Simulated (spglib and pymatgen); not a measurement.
# KV$_{6}$O$_{11}$: one structure

A powder of KV₆O₁₁ is hexagonal.

Simulated powder pattern, Ag Kα, λ = 0.560885 Å (kinematic, ideal powder, no thermal factors, no anomalous dispersion; the 18 strongest lines at most, above 1 %, up to 2θ = 30°):

```
2θ (°)  I/Imax (%)
------  ----------
4.80            17
7.90            20
9.61            22
10.86           34
11.48          100
11.88           82
12.55           19
13.44           61
14.48           40
19.17           98
19.24           56
19.48           19
21.82           65
23.08           14
24.72           20
26.58           12
29.20           21
29.28           13
```

Task: Index the lines and give the lattice centring and cell parameters.

Result: Centring P, a = 5.9274 Å, b = 5.9274 Å, c = 13.3876 Å, α = 90.00°, β = 90.00°, γ = 120.00°. Lines: 4.80° (0002), 7.90° (1 0 -1 2), 9.61° (0004), 10.86° (1 1 -2 0), 11.48° (1 0 -1 4), 11.88° (1 1 -2 2), 12.55° (2 0 -2 0), 13.44° (2 0 -2 2), 14.48° (2 0 -2 3), 19.17° (2 0 -2 6), 19.24° (2 1 -3 4), 19.48° (3 0 -3 2), 21.82° (2 2 -4 0), 23.08° (2 0 -2 8), 24.72° (3 1 -4 4), 26.58° (1 1 -2 10), 29.20° (4 0 -4 6), 29.28° (2 2 -4 8). The structure behind the pattern has space group P6₃mc (No. 186); the lines alone need not fix it.

Structure: Materials Project mp-18390, relaxed with DFT. Analysis: spglib and pymatgen, 0.01 Å.
